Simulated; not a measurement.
Input:

Input for the program:
```yaml
crystal:
  periodic: [false, false, false]
  atoms:
    - {symbol: Bi, position_ang: [0.18917838, 0.11713420, -0.42168180]}
    - {symbol: Cl, position_ang: [0.61899321, -1.96641445, 1.04748362]}
    - {symbol: Cl, position_ang: [-1.54262884, 1.39452393, 1.01131577]}
basis:
  gaussian:
    orbitals: def2-TZVPD
hamiltonian:
  xc: {name: wB97X-V}
total_charge: -1
output: {forces: true}
```

Q: Predict the final energy.

A: -1135.04364 Eh (wB97X-V/def2-TZVPD). The basis has 148 functions.
